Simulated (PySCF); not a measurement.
Gas-phase reaction: BH + 2 BCl3 = BHCl2 + 2 BCl2

Computed with PySCF and rigid-rotor harmonic-oscillator thermochemistry at 1 bar. † marks an energy on the PBE0/def2-TZVP geometry and frequencies. CCSD(T) freezes the core. Open shells (unrestricted): BCl2 (multiplicity 2); the rest are closed-shell singlets. CCSD(T) isn't extrapolated to the basis-set limit.

| level | ΔH°(298 K), kJ |
|---|---|
| CCSD(T)/def2-TZVPP† | ? |
| PBE/def2-TZVP† | -3 |
| PBE0/def2-SVP† | ? |
| LDA/def2-TZVP† | 13 |
| ωB97M-V/def2-TZVP† | 62 |

Problem. Some entries are withheld; supply them.

Solution. 
- CCSD(T)/def2-TZVPP†, ΔH°(298 K), kJ: 60
- PBE0/def2-SVP†, ΔH°(298 K), kJ: 10
